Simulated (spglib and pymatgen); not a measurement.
Space group P4/mbm (No. 127); a = b = 7.6865 Å, c = 3.5670 Å, α = β = γ = 90.00°

```
atom  site  symmetry       x       y       z
----  ----  --------  ------  ------  ------
Tm      4h      m.2m  0.1689  0.3311  0.5000
Cd      2a     4/m..  0.0000  0.0000  0.0000
Pd      4g      m.2m  0.3690  0.1310  0.0000
```

The cell is strained by +2 % along [010]; perpendicular directions and fractional coordinates are kept.

**Question.** Which space group has the crystal after this change?

**Answer.** Orthorhombic, point group mmm (order 8, from 16), Pearson symbol oP10. Geometry alone; nothing is said of energy. Sites in one of the equivalent settings:

Space group Pbam (No. 55); a = 7.687 Å, b = 7.840 Å, c = 3.567 Å, α = β = γ = 90.00°

```tsv
atom	site	symmetry	x	y	z
Tm	4h	..m	0.1689	0.3311	0.5000
Cd	2a	..2/m	0.0000	0.0000	0.0000
Pd	4g	..m	0.3690	0.1310	0.0000
```

Coordinates from mp-1207238 of the Materials Project (computed, not measured). Worked out with spglib and pymatgen to 0.01 Å.
